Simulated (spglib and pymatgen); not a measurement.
# ZrFeP in Pnma

Space group Pnma (No. 62); a = 6.305 Å, b = 3.747 Å, c = 7.003 Å, α = 90.00°, β = 90.00°, γ = 90.00°

```tsv
atom	site	symmetry	x	y	z
Zr	4c	.m.	0.0123	0.2500	0.6875
Fe	4c	.m.	0.1447	0.2500	0.0628
P	4c	.m.	0.2840	0.2500	0.3905
```

List all atoms of the conventional cell.

12 atoms, in fractional coordinates:

```csv
atom,x,y,z
Zr,0.0123,0.2500,0.6875
Zr,0.4877,0.7500,0.1875
Zr,0.5123,0.2500,0.8125
Zr,0.9877,0.7500,0.3125
Fe,0.1447,0.2500,0.0628
Fe,0.3553,0.7500,0.5628
Fe,0.6447,0.2500,0.4372
Fe,0.8553,0.7500,0.9372
P,0.2160,0.7500,0.8905
P,0.2840,0.2500,0.3905
P,0.7160,0.7500,0.6095
P,0.7840,0.2500,0.1095
```

Coordinates from mp-20892 of the Materials Project (computed, not measured). By spglib and pymatgen, symprec 0.01 Å.
